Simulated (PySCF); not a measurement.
Gas-phase reaction: 5 SiHF → Si2H5 + 3 Si + 5 F

Computed with PySCF and rigid-rotor harmonic-oscillator thermochemistry at 1 bar. † marks an energy on the PBE0/def2-TZVP geometry and frequencies. MP2 and CCSD(T) freeze the core. Open shells (unrestricted): Si2H5 (multiplicity 2), Si (multiplicity 3), F (multiplicity 2); the rest are closed-shell singlets. Spin-orbit splitting is ignored; it lowers the true energy and changes the entropy of Si, F. SiHF, Si2H5: computed as isolated molecules; such fragments, hydroxides, amides, oligomers or adducts are transient or little studied in the gas. MP2 isn't extrapolated to the basis-set limit. CCSD(T) isn't extrapolated to the basis-set limit.

CCSD(T)/def2-TZVPP† gives ΔH°(298 K) = 2645 kJ.

Task: What do MP2/def2-SVP†, ωB97M-V/def2-TZVP†, PBE/def2-TZVP† give?

Result: MP2/def2-SVP†: 2533 kJ; ωB97M-V/def2-TZVP†: 2785 kJ; PBE/def2-TZVP†: 2762 kJ. For scale, ΔH°(298 K) is 2645 kJ at this level, 2785 kJ at ωB97M-V/def2-TZVP†, and runs from 1708 to 3184 kJ over the 20 levels computed.
